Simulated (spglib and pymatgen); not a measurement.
Space group Pbcm (No. 57); a = 5.831 Å, b = 11.441 Å, c = 5.621 Å, α = 90.00°, β = 90.00°, γ = 90.00°

```tsv
atom	site	symmetry	x	y	z
Tb	4d	..m	0.1634	0.0142	0.2500
Tb	4d	..m	0.4037	0.3331	0.2500
Al	4c	2..	0.0677	0.7500	0.0000
Al	4d	..m	0.6642	0.0992	0.2500
```

**Question.** What layers does a cut along (010) meet, and what is the surface unit cell?

**Answer.** Surface mesh 5.621 Å × 5.831 Å, angle 90.0°, area 32.78 Å². The stacking repeats (up to a lateral shift) every 11.441 Å. Layers (atoms within 0.1 Å grouped), per mesh:

```csv
layer,height (Å),atoms,gap to next (Å)
1,0.00,Al,0.78
2,0.78,Tb,0.95
3,1.73,Al2,0.95
4,2.68,Tb,0.78
5,3.45,Al,0.97
6,4.42,Tb,0.32
7,4.75,Tb,0.97
8,5.72,Al,0.78
9,6.50,Tb,0.95
10,7.45,Al2,0.95
11,8.40,Tb,0.78
12,9.17,Al,0.97
13,10.14,Tb,0.32
14,10.47,Tb,0.97
```

Coordinates from mp-11225 of the Materials Project (computed, not measured). (spglib and pymatgen; tolerance 0.01 Å.)
